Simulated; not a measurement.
Isomers named by SMILES, on B3LYP-D3(BJ)/def2-TZVP minima from an xTB conformer search, which can miss the lowest; no zero-point energy; PBE, r2SCAN and the hybrid carry no dispersion term.

Differences count from MP2/CBS(cc-pV(T+d)Z, cc-pV(Q+d)Z) + ΔCCSD(T)/cc-pV(T+d)Z; MP2/CBS(cc-pVTZ, cc-pVQZ) + ΔCCSD(T)/cc-pVTZ, levels with limits of their own (frozen cores; CBS by X⁻³).

Computed with the unnamed code, PySCF.

The rows are a random draw from main-group cases up to Kr whose CCSD(T) is triple-zeta or extrapolated, small in T1 and free of flags.

The energy of the highest isomer run above the lowest (kcal/mol), and each level less it:

| system | comparison level | PBE/def2-TZVPP | r2SCAN/def2-TZVPP | PBE0/def2-TZVPP | wB97M-V/def2-TZVPP | B3LYP/6-31G* | B3LYP/LANL2DZ |
|---|---|---|---|---|---|---|---|
| C[O][GaH2] over [CH3][GaH][OH] | 23.42 | -1.14 | -0.72 | -0.69 | -0.76 | -8.27 | -0.44 |
| C[CH2][GaH2] over [CH3][GaH][CH3] | 11.56 | 0.06 | 0.49 | -0.12 | -0.07 | -1.57 | 4.07 |
| OB[SiH3] over BO[SiH3] | 25.03 | -6.25 | -1.85 | -4.13 | -0.16 | 0.66 | -11.21 |
| C[Se]C over CC[SeH] | 0.31 | -0.18 | 0.02 | 0.24 | 0.14 | -0.33 | -3.59 |
| C[CH2][AlH2] over [CH3][AlH][CH3] | 14.90 | 0.37 | 1.23 | 0.09 | 0.25 | -2.19 | 2.97 |
| C[S][AlH2] over [CH3][AlH][SH] | 15.89 | -0.41 | 0.65 | 0.00 | 0.30 | -3.69 | -0.85 |

Over these rows, PBE/def2-TZVPP: mean signed -1.257, mean absolute 1.402, median absolute 0.389; r2SCAN/def2-TZVPP: mean signed -0.030, mean absolute 0.828, median absolute 0.687; PBE0/def2-TZVPP: mean signed -0.768, mean absolute 0.878, median absolute 0.179; wB97M-V/def2-TZVPP: mean signed -0.050, mean absolute 0.281, median absolute 0.207; B3LYP/6-31G*: mean signed -2.564, mean absolute 2.783, median absolute 1.882; B3LYP/LANL2DZ: mean signed -1.510, mean absolute 3.857, median absolute 3.282 kcal/mol. PBE lies above in 2 of 6; its largest difference is -6.25 kcal/mol (OB[SiH3] over BO[SiH3]), its smallest 0.06 kcal/mol (C[CH2][GaH2] over [CH3][GaH][CH3]).
